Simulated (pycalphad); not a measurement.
CALPHAD calculation (pycalphad, COST 507 light-alloy database (1999)), 1 atm. The database dates from 1999; later assessments differ in places, in temperatures and in the compounds included. Kinetics are ignored, which matters at the lower temperatures.

Molar enthalpy of Mg-0.29Al-12.66Li (at.%) in equilibrium (SER reference):

| T (°C) | H (kJ/mol) | phases |
|---|---|---|
| 777 | 28.69 | LIQUID |
| 727 | 27.01 | LIQUID |
| 677 | 25.33 | LIQUID |
| 652 | 24.49 | LIQUID |
| 627 | 23.66 | LIQUID |
| 602 | 15.42 | HCP_A3 |
| 577 | 14.65 | HCP_A3 |
| 527 | 13.12 | HCP_A3 |
| 477 | 11.61 | HCP_A3 |
| 427 | 10.14 | HCP_A3 |
| 377 | 8.69 | HCP_A3 |
| 327 | 7.26 | HCP_A3 |
| 277 | 5.85 | HCP_A3 |
| 227 | 4.46 | HCP_A3 + ALLI |
| 177 | 3.02 | HCP_A3 + ALLI |
| 127 | 1.66 | HCP_A3 + ALLI |
| 77 | 0.35 | HCP_A3 + ALLI |

Cooling from 627 °C to 602 °C, across the freezing range, releases 8.2 kJ/mol, or 372 J/g. The slope is 33 J/(mol K) in the liquid and 31 J/(mol K) just below the solidus, where it includes any heat of precipitation. Liquidus 620 °C, solidus 603 °C. Changes were sought between steps of 25 K, so a narrower field can be missed.

Database names, with the compositions (at.%) that they take in these runs: ALLI: Li 50 Al 45 Mg 5. HCP_A3 is hcp.
